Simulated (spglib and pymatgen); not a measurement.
Ho₂B₆Rh structure problem

```cif
data_B24Ho8Rh4
_chemical_formula_sum 'Ho8 B24 Rh4'
_space_group_name_H-M_alt 'Pbam'
_space_group_IT_number 55
_space_group_name_Hall '-P 2 2ab'
_cell_length_a 9.14220
_cell_length_b 11.46899
_cell_length_c 3.64163
_cell_angle_alpha 90.000
_cell_angle_beta 90.000
_cell_angle_gamma 90.000
loop_
_atom_site_label
_atom_site_type_symbol
_atom_site_symmetry_multiplicity
_atom_site_Wyckoff_symbol
_atom_site_fract_x
_atom_site_fract_y
_atom_site_fract_z
_atom_site_occupancy
Ho1 Ho 4 h 0.32310 0.41350 0.50000 1
Ho2 Ho 4 h 0.44440 0.12620 0.50000 1
B1 B 4 g 0.11200 0.46940 0.00000 1
B2 B 4 g 0.13370 0.31550 0.00000 1
B3 B 4 g 0.05330 0.06620 0.00000 1
B4 B 4 g 0.48310 0.28730 0.00000 1
B5 B 4 g 0.24880 0.07980 0.00000 1
B6 B 4 g 0.29400 0.23520 0.00000 1
Rh1 Rh 4 h 0.13940 0.17890 0.50000 1
```

**Question.** Which lines does a powder of this crystal give with Fe Kα radiation (λ = 1.93735 Å)?

**Answer.** Simulated powder pattern, Fe Kα, λ = 1.93735 Å (kinematic, ideal powder, no thermal factors, no anomalous dispersion; the 30 strongest lines at most, above 1 %, up to 2θ = 90°):

```tsv
2θ (°)	d (Å)	I/Imax (%)	hkl
30.85	3.642	100	(001)
38.40	2.945	39	(310)
38.58	2.933	36	(230)
39.49	2.867	26	(040)
41.47	2.736	24	(140)
42.20	2.691	25	(320)
47.97	2.383	10	(330)
50.05	2.290	48	(311)
50.19	2.284	44	(231)
50.93	2.253	32	(041)
52.57	2.187	30	(141)
53.18	2.164	32	(321)
58.13	1.994	14	(331)
64.28	1.821	22	(002)
67.57	1.742	6.5	(520)
73.50	1.619	6.4	(450)
73.83	1.613	4.5	(170)
76.11	1.571	7.0	(521)
77.43	1.549	12	(312)
77.54	1.547	11	(232)
77.81	1.542	8.3	(270)
78.13	1.537	8.3	(042)
79.44	1.516	8.1	(142)
79.78	1.510	5.6	(610)
79.93	1.508	8.8	(322)
81.80	1.479	7.8	(451)
82.13	1.475	5.4	(171)
86.01	1.420	10	(271)
86.05	1.420	5.3	(541)
87.94	1.395	7.0	(611)
```

Structure: Materials Project mp-1212391, relaxed with DFT. By spglib and pymatgen, symprec 0.01 Å.
